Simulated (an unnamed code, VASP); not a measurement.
# TaSiAu (TaSiAu in the AlB2 type): VASP beside the unnamed code

One calculation is typed for both programs; each brings its own data sets. How far apart do they land? The cell is generated by rule, not measured, and may not be a known phase. The cell is taken from a series of runs on this material, whose earlier steps may have relaxed, scaled, displaced or heated it; both programs get it as it stands.

Method: plane waves, with VASP 6.6.1 beside it; PBE, in the unnamed code.

The structure was built from a prototype and need not be the compound's stable phase.

### 1. The starting structure

The structure is hexagonal, space group P-6m2 (No. 187). Conventional cell: a = 4.104 Å, b = 4.104 Å, c = 3.451 Å, α = 90.00°, β = 90.00°, γ = 120.00°. Ta has 6 Si at 2.93 Å and 6 Au at 2.93 Å nearest. Nearest to Si lie 3 Au at 2.37 Å and 6 Ta at 2.93 Å. Nearest to Au lie 3 Si at 2.37 Å and 6 Ta at 2.93 Å. Farther neighbours are not listed.

As a file:

```cif
data_structure
_symmetry_space_group_name_H-M 'P-6m2'
_symmetry_Int_Tables_number 187
_cell_length_a 4.1036
_cell_length_b 4.1036
_cell_length_c 3.4507
_cell_angle_alpha 90.000
_cell_angle_beta 90.000
_cell_angle_gamma 120.000
_cell_volume 50.32
loop_
_atom_site_label
_atom_site_type_symbol
_atom_site_symmetry_multiplicity
_atom_site_Wyckoff_symbol
_atom_site_fract_x
_atom_site_fract_y
_atom_site_fract_z
_atom_site_occupancy
Ta1 Ta 1 a 0.00000 0.00000 0.00000 1
Si1 Si 1 d 0.33333 0.66667 0.50000 1
Au1 Au 1 f 0.66667 0.33333 0.50000 1
```

### 2. The unnamed code: relaxation of cell and atoms, PBE

The unnamed code runs on its PAW soft_1 files.

The relaxed volume is the usual yardstick between codes: in a stiff, nearly cubic crystal its relative difference is about their pressure difference at one cell divided by the bulk modulus.

input.yaml reads:

```yaml
crystal:
  lattice:
    - [4.103628823, -3.0158e-06, 0.0]
    - [-2.0518117997, 3.5538483163, 0.0]
    - [0.0, 0.0, 3.4507100164]
  atoms:
    - { symbol: Ta, position: [0.0, 0.0, 0.0] }
    - { symbol: Si, position: [0.3333333333, 0.6666666667, 0.5] }
    - { symbol: Au, position: [0.6666666667, 0.3333333333, 0.5] }
kpoints:
  mp_grid: { grid: [9, 9, 8] }
hamiltonian:
  xc: pbe
  pseudopotentials: { kind: paw, paw: { folder: soft_1 } }
scf:
  occupations: { method: gaussian, width: 0.1 }
output:
  forces: true
  stress: true
  eigenvalues: true
relax:
  adjacent_minimum: "off"
  f_tol: 0.005
  max_steps: 80
  cell: { stress_tol: 0.05 }
```

The run is started by

```console
dft run input.yaml --threads 4 --pin off --max-ram 12288MiB --backend cpu --events-out ev --progress --plain --runs-dir out
```

Numbers of over 12 decimals in the logs are rounded to 6 here.

Output:

```text
Engine: dft, x86_64-unknown-linux-gnu
Pseudopotentials: kind: paw
Pseudopotential: Ta, paw, valence charge 13, recommended cutoff 420 eV (normal), soft_1/Ta.paw
Pseudopotential: Si, paw, valence charge 4, recommended cutoff 420 eV (normal), soft_1/Si.paw
Pseudopotential: Au, paw, valence charge 19, recommended cutoff 420 eV (normal), soft_1/Au.paw
Functional definition: PBE
  parameter kappa = 0.804
  parameter beta = 0.066725
  exchange = pbe_x(kappa = kappa, mu = beta*pi^2/3)
  correlation = pbe_c(beta = beta)
Crystal: 3 atoms, lattice volume = 50.324 Å³
Basis set: ecut = 420 eV, 971 PW (Γ), exchange–correlation on 60×60×48 points (8 copies of the dense FFT grid, shifted against one another)
Bands: 22, of which v1, the nominal top of the filled ones, is band 18 counted from 1 (17 counted from 0)
Symmetry: 12 space group operations
Space group: P-6m2 (ITA 187), of the structure as read, at distance tolerance 3.7e-5 Å
k-points: 60 of 648 (time reversal used)
Non-local potential: Ta, projectors of the file, l = 0: 3, l = 1: 2, l = 2: 2, l = 3: 1
Non-local potential: Si, projectors of the file, l = 0: 2, l = 1: 2, l = 2: 1
Non-local potential: Au, projectors of the file, l = 0: 3, l = 1: 2, l = 2: 2, l = 3: 1
PAW form: soft (Blöchl's): semilocal exchange-correlation on the pseudo side does not see the compensation charge
PAW one-centre angular grid: Ta, 590 points (default); XC on 64 Gauss nodes
PAW one-centre angular grid: Si, 110 points (default); XC on 64 Gauss nodes
PAW one-centre angular grid: Au, 590 points (default); XC on 64 Gauss nodes
Initial density: superposition of atomic densities (chi_scale 0.1, normalization cell, long waves kept (reshape's long-wave potential 0.00 eV rms))
Initial wavefunctions: pseudopotential atomic-orbital guess
Functional: x = pbe(κ = 0.804, μ = 0.219515), c = pbe(β = 0.066725)
SCF iter   1: F=—  HF=-23729.067753 eV  |F-HF|=—  |Δ(HF+E_count)|=         —  Δρ=2.67e-1  dr2=6.75e1  ethr=3.10e-3  ⟨swp⟩=5.2  Hψ=5641  notcnv=0
preconditioner: auto → Kerker (q_TF=auto, 2.580 Å⁻¹)  [metal: Δε(μ)=0.036 eV  Ē_g=5.780 eV  σ=0.100 eV  W_gap=0.20  n_scr=20 (ndim 8)  ℏωp=23.4 eV  f_vac=0.000  D(μ)=3.70/eV (n_scr^D=46)]
SCF iter   2: F=—  HF=-23723.934382 eV  |F-HF|=—  |Δ(HF+E_count)|=    5.13e0  Δρ=1.53e-1  dr2=2.37e1  ethr=3.10e-3  ⟨swp⟩=2.5  Hψ=3041  notcnv=0  defer=2
SCF iter   3: F=—  HF=-23720.772480 eV  |F-HF|=—  |Δ(HF+E_count)|=    3.16e0  Δρ=4.81e-2  dr2=2.85e0  ethr=3.10e-3  ⟨swp⟩=3.7  Hψ=2968  notcnv=0  defer=2
SCF iter   4: F=—  HF=-23720.182506 eV  |F-HF|=—  |Δ(HF+E_count)|=   5.90e-1  Δρ=9.72e-3  dr2=1.03e-1  ethr=3.10e-3  ⟨swp⟩=2.5  Hψ=2385  notcnv=0  defer=2
SCF iter   5: F=—  HF=-23720.161191 eV  |F-HF|=—  |Δ(HF+E_count)|=   2.13e-2  Δρ=3.26e-3  dr2=1.29e-2  ethr=2.85e-4  ⟨swp⟩=1.7  Hψ=1706  notcnv=0
SCF iter   6: F=—  HF=-23720.157989 eV  |F-HF|=—  |Δ(HF+E_count)|=   3.20e-3  Δρ=4.37e-4  dr2=1.07e-4  ethr=3.58e-5  ⟨swp⟩=2.0  Hψ=1881  notcnv=0
SCF iter   7: F=—  HF=-23720.157989 eV  |F-HF|=—  |Δ(HF+E_count)|=   9.90e-8  Δρ=9.33e-5  dr2=4.44e-6  ethr=2.98e-7  ⟨swp⟩=2.1  Hψ=1866  notcnv=0
SCF iter   8: F=—  HF=-23720.157982 eV  |F-HF|=—  |Δ(HF+E_count)|=   7.55e-6  Δρ=2.80e-5  dr2=5.28e-7  ethr=1.23e-8  ⟨swp⟩=2.0  Hψ=1920  notcnv=0
SCF iter   9: F=-23720.157982 eV  HF=-23720.157982 eV  |F-HF|=1.65e-8  |Δ(HF+E_count)|=   1.24e-7  Δρ=4.89e-6  dr2=2.25e-8  ethr=2.78e-10  ⟨swp⟩=6.2  Hψ=5899  notcnv=0
SCF 1 converged in 9 iterations: F = -23720.157982 eV  dr2 = 2.25e-8
  greatest PAW one-centre occupation: 1.000 electrons in one spin orbital (limit 2), on the Au atom at site 2 (counted from 0), in its partial waves of l = 0
relax step   1: F+E_penalty+E_count = -23720.15798169 eV  Δ(F+E_penalty+E_count) = +0.000e0 eV  max|allowed force component| = 1.604e-16 eV/Å  Δτ_max = 0.0000 Å  P = +0.000 GPa  Ω = 50.324 Å³  (9 SCF iters, dr2 threshold 1.00e-7 eV, accepted)
Initial density: handed on by an earlier stage of this run
Initial wavefunctions: pseudopotential atomic-orbital guess (no wavefunctions were taken with the density)
iter 1 solved again at ethr=2.15e-7 eV; its pass at ethr=3.10e-3 eV (dr2=7.76e-5 eV) is discarded
SCF iter   1: F=—  HF=-23720.157992 eV  |F-HF|=—  |Δ(HF+E_count)|=         —  Δρ=5.03e-6  dr2=2.32e-8  ethr=2.15e-7  ⟨swp⟩=3.0  Hψ=8940  notcnv=0
eigensolver tolerance schedule: the retry pair's looser diagonalisation over-reported the residual by 3335.61 of it (diagonalisation noise at 0.30 of the residual, at the tolerance the schedule requests for it); recorded, not acted on — ethr = c·dr2/N_el stays at c = 1.0e-1
preconditioner: auto → Kerker (q_TF=auto, 2.580 Å⁻¹)  [metal: Δε(μ)=0.103 eV  Ē_g=7.336 eV  σ=0.100 eV  W_gap=0.48  n_scr=20 (ndim 8)  ℏωp=23.4 eV  f_vac=0.000  D(μ)=0.75/eV (n_scr^D=0)]
SCF iter   2: F=—  HF=-23720.157982 eV  |F-HF|=—  |Δ(HF+E_count)|=   1.04e-5  Δρ=2.87e-6  dr2=6.08e-9  ethr=6.46e-11  ⟨swp⟩=2.5  Hψ=2424  notcnv=0
SCF iter   3: F=—  HF=-23720.157982 eV  |F-HF|=—  |Δ(HF+E_count)|=   1.08e-9  Δρ=9.41e-7  dr2=7.60e-10  ethr=1.69e-11  ⟨swp⟩=2.3  Hψ=1777  notcnv=0
SCF iter   4: F=—  HF=-23720.157982 eV  |F-HF|=—  |Δ(HF+E_count)|=  1.86e-10  Δρ=2.41e-7  dr2=3.95e-11  ethr=2.11e-12  ⟨swp⟩=2.1  Hψ=1894  notcnv=0
SCF iter   5: F=-23720.157982 eV  HF=-23720.157982 eV  |F-HF|=0.00e0  |Δ(HF+E_count)|=  1.46e-11  Δρ=7.61e-8  dr2=3.26e-12  ethr=1.00e-12  ⟨swp⟩=5.3  Hψ=5470  notcnv=0
SCF 2 converged in 5 iterations: F = -23720.157982 eV  dr2 = 3.26e-12
relax step   2: F+E_penalty+E_count = -23720.15798170 eV  Δ(F+E_penalty+E_count) = -1.141e-8 eV  max|allowed force component| = 1.727e-16 eV/Å  Δτ_max = 0.0000 Å  P = +0.001 GPa  Ω = 50.324 Å³  stress off target by 1.07e-3 GPa  SCF on the basis re-selected at this cell (its energy is not comparable with the rows above)  (5 SCF iters)
basis re-selected at this cell: Δ(F+E_penalty+E_count) = -1.141e-8 eV, ΔP = +0.000 GPa vs the last step (what re-selecting the basis moved, of the pressure what is left beyond the Pulay correction that the steps carried, after the strain that the cell walked since its last selection, with what the two solves' SCF thresholds leave and, on support functions, any second-order correction that the steps lacked; it is no m [...]
SCF converged after 5 iterations
Free energy (F): -23720.157982 eV
Harris-Foulkes:  -23720.157982 eV  (|F-HF|=0.00e0)
Internal energy: -23720.154223 eV  (E = F + TS)
E sigma→0 (E₀):  -23720.156102 eV
Entropy (-TS):   -0.003759 eV (-1.253 meV/atom)
Fermi energy:    17.609994 eV
--- Per-component energies (eV) ---
  E_band       = -395.232515
  E_kinetic    = 1010.447291
  E_local      = -2956.503334  (includes V_loc(G=0)·N_el)
  E_nonlocal   = 104.427131
  E_hartree    = 1243.821826
  E_xc         = -594.385336
  E_vxc        = -545.029798  (∫ρ·V_xc dr)
  E_paw        = -18544.821992  (= ΣΔE_a)
  E_vpaw       = -496.219192  (= ΣTr[D̂ρ^β])
  E_aug_tail   = 0.001697  (compensation charges beyond the density's cutoff)
  E_ewald      = -3983.141506
  E_smearing   = -0.003759  (= −TS)
  E_closure    = 0.000000  (closes the sum)
  Σ components = -23720.157982   (vs F -23720.157982, Δ=0.00e0)
--- Forces (eV/Å), atoms counted from 1 ---
  atom   1  Ta    -0.00000000     0.00000000     0.00000000
  atom   2  Si     0.00000000    -0.00000000     0.00000000
  atom   3  Au     0.00000000    -0.00000000     0.00000000
  max |Σ_I F_I| component: 2.96e-16 eV/Å
--- Stress (GPa, compression-positive) ---
        0.001068       0.000000       0.000000
        0.000000       0.001068       0.000000
        0.000000       0.000000      -0.000319
  P = ⅓ Tr σ = 0.0006 GPa (0.006 kbar)
--- Band table (eV; the first three rows and the last of 60) ---
  k-point 0: bands = [... 14 lower, 15.3600, 15.3600, 15.7067, 18.0508, 18.5001, 18.5001, 19.5594, 21.6175]
  k-point 1: bands = [... 14 lower, 15.5505, 15.5505, 15.7455, 17.2615, 18.3074, 18.3074, 19.6752, 22.0956]
  k-point 2: bands = [... 14 lower, 14.7480, 16.0732, 16.0732, 17.5226, 18.0212, 18.0212, 19.9111, 21.4423]
  k-point 59: bands = [... 14 lower, 13.3752, 14.0617, 14.5374, 15.4704, 18.9353, 19.5801, 20.3054, 20.5002]
--- Relaxed structure (1 steps of the walk, 1 accepted, 1 SCFs on fresh bases) ---
  F+E_penalty+E_count = -23720.15798170 eV   max|allowed force component| = 1.727e-16 eV/Å   (the final SCF, on the basis selected at the relaxed cell)
  cell:  # Å, volume = 50.3240 Å³
    - [4.103629, -3.0158234330175905e-6, 0.0]
    - [-2.051812, 3.553848, 0.0]
    - [0.0, 0.0, 3.4507100164]
  atoms:
    - { symbol: Ta, position: [0.0, 0.0, 0.0] }
    - { symbol: Si, position: [0.333333, 0.666667, 0.500000] }
    - { symbol: Au, position: [0.666667, 0.333333, 0.500000] }
```

The job ended after 1.4 s (4 threads of AMD EPYC 9B45 (Zen 5), shared host; peak memory 0.49 GiB).

Reading the cycles: dr2 is the Hartree energy of the density residual (eV), the measure of convergence; HF is the Harris–Foulkes estimate of the energy, which meets the free energy F at convergence.

(Continued in part 2 of 2.)

[Lines on the potential files, build, host, timing and source positions are cut from VASP's logs without a mark.]

[Logs are printed without paths, hosts, clocks, repeated set-up lines and the standing remarks that a program may print on its own settings, such as how far it seeks lower states.]

[Hosts, paths, dates, database ids (printed as entryN), source tags and the programs' standing remarks are cut or masked in the printed files.]

[VASP runs that did not converge can be left out without a line of their own.]
